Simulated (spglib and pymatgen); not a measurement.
# Li$_{2}$TiO$_{3}$: one structure

Li₂TiO₃: orthorhombic, a = 2.9474 Å, b = 3.9873 Å, c = 9.0733 Å, α = 90.00°, β = 90.00°, γ = 90.00°.

Q: Give the spacings of the planes (2 0 -1) and (013) and the angle between them.

A: d(2 0 -1) = 1.455 Å, d(013) = 2.410 Å, angle between normals 97.3°; both lie in the zone [1 -6 2].

Q: Give the spacings of the planes (0 3 -1) and (212) and the angle between them.

A: d(0 3 -1) = 1.315 Å, d(212) = 1.322 Å, angle between normals 73.4°; both lie in the zone [7 -2 -6].

Q: Give the spacings of the planes (3 -1 3) and (-2 3 3) and the angle between them.

A: d(3 -1 3) = 0.910 Å, d(-2 3 3) = 0.938 Å, angle between normals 131.1°; both lie in the zone [-12 -15 7].

Coordinates from mp-1222656 of the Materials Project (computed, not measured). (spglib and pymatgen; tolerance 0.01 Å.)
